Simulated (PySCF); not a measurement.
Gas-phase reaction: CH2NH + 5 NH3 + CH3C(CH3)2CH3 ⇌ 6 CH3NH2

Energies from PySCF, thermal terms from the rigid-rotor harmonic-oscillator model, ideal gas at 1 bar. † marks an energy on the PBE0/def2-TZVP geometry and frequencies; other levels use their own. MP2 and CCSD(T) freeze the core. 6-31G* has spherical d functions here. All species are closed-shell singlets. B3LYP is the form with VWN-RPA correlation. CH2NH: computed as isolated molecules; such fragments, hydroxides, amides, oligomers or adducts are transient or little studied in the gas. MP2 isn't extrapolated to the basis-set limit; its ΔH°(298 K) is 156.0 kJ in def2-SVP and 188.6 kJ in def2-TZVPP. CCSD(T) isn't extrapolated to the basis-set limit. The harmonic model lacks anharmonicity and excited electronic states, which grow with temperature; levels with a mode under 35 cm⁻¹ are left out. Internal rotation in CH3C(CH3)2CH3, CH3NH2 is treated as a harmonic vibration of one conformer, which makes the entropy rough.

ΔH° and ΔS° at 298 K: B3LYP/6-31G* 74 kJ, -55 J/K; CCSD(T)/def2-SVP† 148 kJ, -52 J/K; HF/6-31G* 90 kJ, -52 J/K; MP2/def2-SVP† 156 kJ, -52 J/K; PBE0/def2-TZVP 126 kJ, -52 J/K; r2SCAN/def2-TZVP† 151 kJ, -52 J/K.

Q: With the heat capacities included, give log10 K (1 bar) at 500, 600, 1000, 1200, 1800 K from B3LYP/6-31G*, CCSD(T)/def2-SVP†, HF/6-31G*, MP2/def2-SVP†, PBE0/def2-TZVP, r2SCAN/def2-TZVP†.

A: 
```
T (K)  B3LYP/6-31G*  CCSD(T)/def2-SVP†  HF/6-31G*  MP2/def2-SVP†  PBE0/def2-TZVP  r2SCAN/def2-TZVP†
-----  ------------  -----------------  ---------  -------------  --------------  -----------------
500           -10.9              -18.4      -12.3          -19.2           -16.1              -18.7
600            -9.7              -15.9      -10.9          -16.6           -14.0              -16.2
1000           -7.4              -11.1       -8.1          -11.5            -9.9              -11.2
1200           -6.8               -9.8       -7.4          -10.2            -8.9              -10.0
1800           -5.7               -7.7       -6.1           -8.0            -7.1               -7.8
```
